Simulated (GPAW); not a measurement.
**GPAW run on BiSb (P1, 2 atoms in the cell): self-consistent single point**

Level of theory: LDA (Perdew-Wang 92), GPAW PAW datasets LDA (gpaw-data 1.0.1) (plane waves; GPAW).

The input file:

```python
from ase import Atoms
from ase.units import GPa
from gpaw import GPAW

atoms = Atoms(['Sb', 'Bi'],
              cell=[[2.226295, 1.285352, 3.975150],
                    [-2.226295, 1.285352, 3.975150],
                    [0.000000, -2.570704, 3.975150]],
              scaled_positions=[[0.750336, 0.799882, 0.775069],
                                [0.249651, 0.200105, 0.224918]],
              pbc=True)

calc = GPAW(mode={'name': 'pw', 'ecut': 550},
            xc='LDA',
            kpts={'size': (6, 6, 6), 'gamma': True},
            occupations={'name': 'methfessel-paxton', 'width': 0.272, 'order': 0},
            nbands=-6,
            convergence={'density': 1e-05, 'energy': 1e-05, 'bands': -4},
            symmetry={'symmorphic': False, 'tolerance': 0.0005},
            maxiter=150,
            txt='-')

atoms.calc = calc

energy = atoms.get_potential_energy()
print('Energy (eV):', round(energy, 6))
forces = atoms.get_forces()
print('Forces (eV/Ang):')
print(forces.round(5))
stress = atoms.get_stress()
print('Stress (GPa, Voigt):', (stress / GPa).round(4))
```

The program printed (abridged):

```
Input parameters:
  convergence: {bands: -4,
                density: 1e-05,
                energy: 1e-05}
  kpts: {gamma: True,
         size: (6, 6, 6)}
  maxiter: 150
  mode: {ecut: 550,
         name: pw}
  nbands: -6
  occupations: {name: methfessel-paxton,
                order: 0,
                width: 0.272}
  symmetry: {symmorphic: False,
             tolerance: 0.0005}

species:
  Sb:
    name: Antimony
    Z: 51.0
    valence: 15
    core: 36
    charge: 0.0
    file: Sb.LDA.gz

    # Using partial waves for Sb as LCAO basis

  Bi:
    name: Bismuth
    Z: 83.0
    valence: 15
    core: 68
    charge: 0.0
    file: Bi.LDA.gz

    # Using partial waves for Bi as LCAO basis

Reference energy: -760670.783981  # eV

Spin-paired calculation

Convergence criteria:
 Maximum [total energy] change in last 3 cyles: 1e-05 eV / valence electron
 Maximum integral of absolute [dens]ity change: 1e-05 electrons / valence electron
 Maximum integral of absolute [eigenst]ate change: 4e-08 eV^2 / valence electron
 Maximum number of scf [iter]ations: 150

Symmetries present (total): 1
Symmetries with fractional translations: 0
216 k-points: 6 x 6 x 6 Monkhorst-Pack grid + [1/12,1/12,1/12]
112 k-points in the irreducible part of the Brillouin zone
       k-points in crystal coordinates                weights
   0:     0.00000000    0.00000000    0.00000000          1/216
   1:     0.00000000    0.00000000    0.16666667          2/216
   2:     0.00000000    0.00000000    0.33333333          2/216
   [... 7 lines left out ...]
          ...
 111:     0.50000000    0.50000000    0.50000000          1/216

Wave functions: Plane wave expansion
  Cutoff energy: 550.000 eV
  Number of coefficients (min, max): 1983, 2016
  Pulay-stress correction: 0.000000 eV/Ang^3 (de/decut=0.000000)

Occupation numbers: Methfessel-Paxton:
  width: 0.2720  # eV
  order: 0

Eigensolver

Densities:
  Coarse grid: 27*27*27 grid
  Fine grid: 54*54*54 grid
  Total Charge: 0.000000

Density mixing:
  Method: separate
  Backend: pulay
  Linear mixing parameter: 0.05
  old densities: 5
  Damping of long wavelength oscillations: 50

Hamiltonian:
  XC and Coulomb potentials evaluated on a 54*54*54 grid
  External potential:
    NoExternalPotential

Number of atoms: 2
Number of atomic orbitals: 18
Number of bands in calculation: 21
Number of valence electrons: 30
Bands to converge: 17

Density initialized from atomic densities
  18 bands from LCAO basis set
  3 bands from random numbers

Atomic positions and initial magnetic moments

Positions:
   0 Sb    -0.110304    0.000103    9.243365    ( 0.0000,  0.0000,  0.0000)
   1 Bi     0.110304   -0.000103    2.681930    ( 0.0000,  0.0000,  0.0000)

Unit cell:
           periodic     x           y           z      points  spacing
  1. axis:    yes    2.226295    1.285352    3.975150    27     0.1359
  2. axis:    yes   -2.226295    1.285352    3.975150    27     0.1359
  3. axis:    yes    0.000000   -2.570704    3.975150    27     0.1359

  Lengths:   4.733956   4.733956   4.733956
  Angles:   56.105229  56.105229  56.105230

Effective grid spacing dv^(1/3) = 0.1514

     iter     time        total  log10-change:
                         energy   eigst   dens
iter:   1 --:--:--   -10.323149   +0.66
iter:   2 --:--:--   -10.359508   -0.09  -1.63
iter:   3 --:--:--   -10.337520   -1.24  -1.65
iter:   4 --:--:--   -10.341271   -2.32  -1.94
iter:   5 --:--:--   -10.333827   -2.94  -2.14
iter:   6 --:--:--   -10.334438   -3.93  -2.71
iter:   7 --:--:--   -10.334227   -4.76  -2.73
iter:   8 --:--:--   -10.334209c  -4.30  -2.73
iter:   9 --:--:--   -10.334220c  -5.38  -3.33
iter:  10 --:--:--   -10.334246c  -5.69  -3.34
iter:  11 --:--:--   -10.334276c  -6.11  -3.33
iter:  12 --:--:--   -10.334245c  -5.41  -3.25
iter:  13 --:--:--   -10.334244c  -6.52  -3.62
iter:  14 --:--:--   -10.334247c  -5.74  -3.57
iter:  15 --:--:--   -10.334248c  -6.65  -3.87
iter:  16 --:--:--   -10.334249c  -6.99  -3.81
iter:  17 --:--:--   -10.334249c  -7.77c -3.83
iter:  18 --:--:--   -10.334249c  -7.56c -3.84
iter:  19 --:--:--   -10.334245c  -6.64  -3.86
iter:  20 --:--:--   -10.334247c  -6.93  -4.23
iter:  21 --:--:--   -10.334246c  -7.33  -4.19
iter:  22 --:--:--   -10.334246c  -7.45c -4.27
iter:  23 --:--:--   -10.334246c  -8.44c -4.43
iter:  24 --:--:--   -10.334246c  -8.05c -4.47
iter:  25 --:--:--   -10.334246c  -8.52c -4.57
iter:  26 --:--:--   -10.334246c  -8.67c -4.59
iter:  27 --:--:--   -10.334246c  -9.17c -4.63
iter:  28 --:--:--   -10.334246c  -9.07c -4.68
iter:  29 --:--:--   -10.334246c  -8.74c -4.73
iter:  30 --:--:--   -10.334246c  -9.45c -4.80
iter:  31 --:--:--   -10.334246c  -9.12c -4.89
iter:  32 --:--:--   -10.334246c  -8.90c -4.98
iter:  33 --:--:--   -10.334246c  -9.54c -5.02c

Converged after 33 iterations.

Dipole moment: (0.065406, 0.006194, -1.343893) |e|*Ang

Energy contributions relative to reference atoms: (reference = -760670.783981)

Kinetic:        +17.365032
Potential:      -16.923184
External:        +0.000000
XC:              -9.587001
Entropy (-ST):   -0.007578
Local:           -1.185305
SIC:             +0.000000
--------------------------
Free energy:    -10.338035
Extrapolated:   -10.334246

Showing only first 2 kpts
 Kpt  Band  Eigenvalues  Occupancy
  0    13      4.21801    2.00000
  0    14      4.53041    2.00000
  0    15      7.06598    0.00000
  0    16      7.66962    0.00000

  1    13      4.09792    2.00000
  1    14      4.56190    2.00000
  1    15      6.95197    0.00000
  1    16      7.62971    0.00000

Fermi level: 5.68217

No gap
No difference between direct/indirect transitions
Energy (eV): -10.334246

Forces in eV/Ang:
  0 Sb    0.99725    0.20390   -1.05941
  1 Bi   -0.99736   -0.20380    1.05973

Stress tensor:
    -0.002838    -0.015304     0.023288
    -0.015304     0.002134     0.003652
     0.023288     0.003652     0.001755
Stress (GPa, Voigt): [-0.4548  0.3419  0.2813  0.5851  3.7311 -2.452 ]
```

The run converged in 33 iterations. GPAW prints stress with tension positive.

The starting cell comes from a database of computed structures (which also holds hypothetical and non-ambient phases and stackings), without a prior relaxation at this level. Its atoms were displaced at random from the sites of space group no. 160. Spin-orbit coupling is off. Forces in this geometry exceed 1 eV/Å. The run gives no clean gap (levels at the Fermi energy touch, overlap or are partly filled at this smearing), which alone does not show that the compound is a metal.

Cost on one core of a shared machine: roughly 3 min.
